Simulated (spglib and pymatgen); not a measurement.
Tc₃Ir in P6₃/mmc

Space group P6₃/mmc (No. 194); a = b = 5.4957 Å, c = 4.3420 Å, α = β = 90.00°, γ = 120.00°

| atom | site | symmetry | x | y | z |
|---|---|---|---|---|---|
| Tc | 6h | mm2 | 0.1603 | 0.3206 | 0.2500 |
| Ir | 2d | -6m2 | 0.6667 | 0.3333 | 0.2500 |

All Ir atoms are moved by 0.15 Å along [010], the rest is kept.

**Question.** Give the symmetry of the changed crystal and its independent sites.

**Answer.** Orthorhombic, point group mm2 (order 4, from 24), Pearson symbol oS16. Geometry alone; nothing is said of energy. Sites in one of the equivalent settings:

Space group Ama2 (No. 40); a = 4.3420 Å, b = 9.5189 Å, c = 5.4957 Å, α = β = γ = 90.00°

```csv
atom,site,symmetry,x,y,z
Tc,4b,m..,0.2500,0.0802,0.2405
Tc,4b,m..,0.2500,0.0802,0.7595
Tc,4b,m..,0.7500,0.1603,0.0000
Ir,4b,m..,0.2500,0.3333,0.0273
```

Structure: Materials Project mp-862770, relaxed with DFT. Worked out with spglib and pymatgen to 0.01 Å.
